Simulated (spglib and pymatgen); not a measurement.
The cell below is in an arbitrary setting: basis, origin, orientation and order of atoms are not standard.

```
CELL_PARAMETERS angstrom
      2.46247    -1.14733     2.58277
      1.27221     6.52343    -1.03520
     -2.23954     7.36747    -0.03218
ATOMIC_POSITIONS crystal
  Cr 0.11026 0.75644 0.28938
  Cu 0.82339 0.46957 0.14595
  Se 0.57831 0.22449 0.02341
  Se 0.61994 0.26612 0.54422
```

### Question
Reduce this cell to its standard setting and name the space group.

### Answer
Trigonal, point group 3m, Pearson symbol hR4; the primitive cell holds 4 atoms. Sites, in one of the equivalent choices of origin:

Space group R3m, hexagonal axes (No. 160); a = b = 3.7484 Å, c = 19.1064 Å, α = β = 90.00°, γ = 120.00°

```json
[
 {"atom": "Cr", "site": "3a", "symmetry": "3m", "x": "0.0000", "y": "0.0000", "z": "0.9994"},
 {"atom": "Cu", "site": "3a", "symmetry": "3m", "x": "0.0000", "y": "0.0000", "z": "0.1428"},
 {"atom": "Se", "site": "3a", "symmetry": "3m", "x": "0.0000", "y": "0.0000", "z": "0.2653"},
 {"atom": "Se", "site": "3a", "symmetry": "3m", "x": "0.0000", "y": "0.0000", "z": "0.7445"}
]
```

The structure is the DFT-relaxed one (GGA, GGA+U or r2SCAN) of Materials Project entry mp-568587. By spglib and pymatgen, symprec 0.01 Å.
